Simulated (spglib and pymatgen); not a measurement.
Space group P4₂/mnm (No. 136); a = b = 9.801 Å, c = 8.781 Å, α = β = γ = 90.00°

| atom | site | symmetry | x | y | z |
|---|---|---|---|---|---|
| Li | 8j | ..m | 0.1126 | 0.1126 | 0.3199 |
| Sr | 4g | m.2m | 0.3497 | 0.3497 | 0.5000 |
| Sr | 4f | m.2m | 0.2883 | 0.2883 | 0.0000 |
| Sr | 4d | -4.. | 0.0000 | 0.5000 | 0.2500 |

Question: Which reflections appear in the electron diffraction pattern down [211]?

Answer: one of each Friedel pair, out to 0.62 1/Å (kinematic intensities, thin crystal, no double diffraction; above 0.5 % of the strongest):

```tsv
hkl	g (1/Å)	d (Å)	I (%)
0 1 -1	0.153	6.540	2.0
1 -1 -1	0.184	5.440	1.8
1 -2 0	0.228	4.383	29
0 2 -2	0.306	3.270	100
1 -3 1	0.342	2.923	18
1 1 -3	0.371	2.696	2.5
2 -3 -1	0.385	2.597	1.0
2 -4 0	0.456	2.192	4.7
0 3 -3	0.459	2.180	1.8
1 -4 2	0.478	2.090	14
1 2 -4	0.509	1.963	12
3 -3 -3	0.551	1.813	2.8
3 -4 -2	0.559	1.790	1.5
2 -5 1	0.561	1.782	4.5
0 4 -4	0.612	1.635	3.5
1 -5 3	0.622	1.607	6.3
```

The structure is the DFT-relaxed one (GGA, GGA+U or r2SCAN) of Materials Project entry mp-7507. (spglib and pymatgen; tolerance 0.01 Å.)
